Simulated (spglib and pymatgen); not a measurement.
# RbSb: one structure

Space group P2₁2₁2₁ (No. 19); a = 7.263 Å, b = 7.388 Å, c = 12.966 Å, α = β = γ = 90.00°

```
atom  site  symmetry       x       y       z
----  ----  --------  ------  ------  ------
Rb      4a         1  0.3291  0.1507  0.2889
Rb      4a         1  0.9060  0.1008  0.0824
Sb      4a         1  0.0912  0.0558  0.5344
Sb      4a         1  0.1723  0.6706  0.1190
```

**Question.** Which lines does a powder of this crystal give with Co Kα radiation (λ = 1.79026 Å)?

**Answer.** Simulated powder pattern, Co Kα, λ = 1.79026 Å (kinematic, ideal powder, no thermal factors, no anomalous dispersion; the 30 strongest lines at most, above 1 %, up to 2θ = 90°):

```
2θ (°)  d (Å)  I/Imax (%)    hkl
------  -----  ----------  -----
15.87   6.483          30  (002)
16.03   6.419          64  (011)
21.33   4.837          13  (102)
21.45   4.810          30  (111)
27.77   3.730          14  (013)
27.89   3.714          16  (103)
29.19   3.553          57  (021)
29.66   3.497          14  (201)
31.30   3.318         100  (113)
31.55   3.293          32  (120)
31.88   3.259          37  (210)
32.39   3.209          20  (022)
32.82   3.168          14  (202)
32.90   3.161          53  (211)
35.10   2.968          38  (014)
35.51   2.936          43  (122)
35.81   2.912          24  (212)
37.56   2.780          39  (203)
38.02   2.748          35  (114)
40.24   2.602          38  (213)
41.28   2.540          41  (221)
45.76   2.302          14  (032)
45.84   2.298          13  (214)
48.15   2.195          22  (132)
52.79   2.013          14  (231)
53.16   2.001          17  (321)
53.34   1.994          13  (116)
56.44   1.893          19  (134)
59.71   1.798          15  (401)
69.26   1.575          14  (316)
```

Structure: Materials Project mp-7444, relaxed with DFT. By spglib and pymatgen, symprec 0.01 Å.
